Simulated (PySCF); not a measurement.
```xyz
22

B     -2.3711     2.1394    -0.1653
C     -1.2507     1.0853    -0.0691
C      0.0867     1.4863     0.0552
C      1.1321     0.5322     0.1413
C      2.5082     0.8814     0.2680
C      3.4761    -0.1090     0.3458
C      3.1023    -1.4807     0.2995
C      1.7697    -1.8509     0.1767
C      0.7522    -0.8590     0.0948
N     -0.5509    -1.2629    -0.0246
C     -1.5092    -0.3445    -0.1032
Si    -3.2771    -1.0633    -0.2667
H     -2.0909     3.3238    -0.1282
H     -3.5371     1.8111    -0.2793
H      0.3350     2.5607     0.0864
H      2.7862     1.9466     0.3027
H      4.5379     0.1622     0.4436
H      3.8823    -2.2549     0.3623
H      1.4546    -2.9036     0.1388
H     -3.9241    -0.6212    -1.5521
H     -3.1620    -2.5587    -0.2551
H     -4.1504    -0.6201     0.8765
```

Charge 0, multiplicity 1.

**Question.** Give the Mulliken and meta-Löwdin atomic charges from PBE-D3(BJ)/def2-TZVP // PBE-D3(BJ)/def2-SVP in PySCF.

**Answer.** 
```json
[
 {"atom": "B1", "Mulliken (e)": "-0.11", "meta-Löwdin (e)": "-0.07"},
 {"atom": "C2", "Mulliken (e)": "0.05", "meta-Löwdin (e)": "-0.10"},
 {"atom": "C3", "Mulliken (e)": "-0.23", "meta-Löwdin (e)": "-0.04"},
 {"atom": "C4", "Mulliken (e)": "0.16", "meta-Löwdin (e)": "-0.01"},
 {"atom": "C5", "Mulliken (e)": "-0.20", "meta-Löwdin (e)": "-0.11"},
 {"atom": "C6", "Mulliken (e)": "-0.09", "meta-Löwdin (e)": "-0.12"},
 {"atom": "C7", "Mulliken (e)": "-0.05", "meta-Löwdin (e)": "-0.10"},
 {"atom": "C8", "Mulliken (e)": "-0.22", "meta-Löwdin (e)": "-0.12"},
 {"atom": "C9", "Mulliken (e)": "0.15", "meta-Löwdin (e)": "0.11"},
 {"atom": "N10", "Mulliken (e)": "-0.13", "meta-Löwdin (e)": "-0.24"},
 {"atom": "C11", "Mulliken (e)": "0.02", "meta-Löwdin (e)": "-0.06"},
 {"atom": "Si12", "Mulliken (e)": "0.11", "meta-Löwdin (e)": "0.41"},
 {"atom": "H13", "Mulliken (e)": "0.01", "meta-Löwdin (e)": "0.01"},
 {"atom": "H14", "Mulliken (e)": "0.02", "meta-Löwdin (e)": "0.02"},
 {"atom": "H15", "Mulliken (e)": "0.12", "meta-Löwdin (e)": "0.12"},
 {"atom": "H16", "Mulliken (e)": "0.11", "meta-Löwdin (e)": "0.12"},
 {"atom": "H17", "Mulliken (e)": "0.11", "meta-Löwdin (e)": "0.13"},
 {"atom": "H18", "Mulliken (e)": "0.11", "meta-Löwdin (e)": "0.13"},
 {"atom": "H19", "Mulliken (e)": "0.10", "meta-Löwdin (e)": "0.14"},
 {"atom": "H20", "Mulliken (e)": "-0.02", "meta-Löwdin (e)": "-0.07"},
 {"atom": "H21", "Mulliken (e)": "-0.02", "meta-Löwdin (e)": "-0.07"},
 {"atom": "H22", "Mulliken (e)": "-0.02", "meta-Löwdin (e)": "-0.08"}
]
```
